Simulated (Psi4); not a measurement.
HCl$_{2}$Ge, charge +1, singlet, at a GFN2-xTB geometry (a state made from the parent by changing its charge). Base run: PBE0/6-31G (Psi4).

Geometry (Å):
```xyz
4

Cl    -0.5293    -1.7535     0.0095
Ge     0.5102     0.0035     0.0167
Cl    -0.5517     1.7462    -0.0383
H      2.0483     0.0125    -0.0453
```
Charge +1, spin multiplicity 1.
All else is at Psi4's defaults (density fitting, Cartesian functions).

The base run was repeated with changes; each row names its change, and settings that it needs were set with it.

```
change                     E (Eh)  core-seconds (rough)
--------------------  -----------  --------------------
base                  -2996.59081                     4
functional = blyp     -2997.34338                     5
functional = scan     -2997.61384                     6
functional = m11      -2996.74700                     9
functional = tpss     -2997.30165                     7
functional = b97m-v   -2996.66404                    20
functional = tpssh    -2997.22865                     7
functional = x3lyp    -2997.04790                     5
functional = pbe      -2996.60022                     5
functional = m06      -2997.08737                     7
functional = mn15     -2997.13084                     7
functional = m06-l    -2997.23018                     5
functional = wb97x-v  -2996.85985                    30
```

Total energies compare only within one method and basis.
